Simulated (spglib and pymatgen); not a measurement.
A powder of NdTlTe2 is trigonal.

Simulated powder pattern, Co Kα, λ = 1.79026 Å (kinematic, ideal powder, no thermal factors, no anomalous dispersion; the 18 strongest lines at most, above 1 %, up to 2θ = 90°):

```csv
2θ (°),I/Imax (%)
25.52,2.0
26.43,2.3
27.46,3.8
31.26,100
33.86,4.1
43.55,39
46.01,36
52.42,6.7
53.35,1.9
56.68,19
61.64,3.1
63.88,2.2
65.21,12
72.28,16
75.88,17
78.20,5.6
83.46,13
85.20,6.7
```

Q: Assign Miller indices and find the cell.

A: Centring R, a = b = 4.581 Å, c = 24.319 Å, α = β = 90.00°, γ = 120.00°. Lines: 25.52° (0006), 26.43° (1 0 -1 1), 27.46° (0 1 -1 2), 31.26° (1 0 -1 4), 33.86° (0 1 -1 5), 43.55° (0 1 -1 8), 46.01° (1 1 -2 0), 52.42° (0 0 0 12), 53.35° (1 1 -2 6), 56.68° (0 2 -2 4), 61.64° (1 1 -2 9), 63.88° (1 0 -1 13), 65.21° (2 0 -2 8), 72.28° (1 1 -2 12), 75.88° (2 1 -3 4), 78.20° (1 0 -1 16), 83.46° (1 2 -3 8), 85.20° (3 0 -3 0). The structure behind the pattern has space group R-3m, hexagonal axes (No. 166); the lines alone need not fix it.

Structure: Materials Project mp-999319, relaxed with DFT. Analysis: spglib and pymatgen, 0.01 Å.
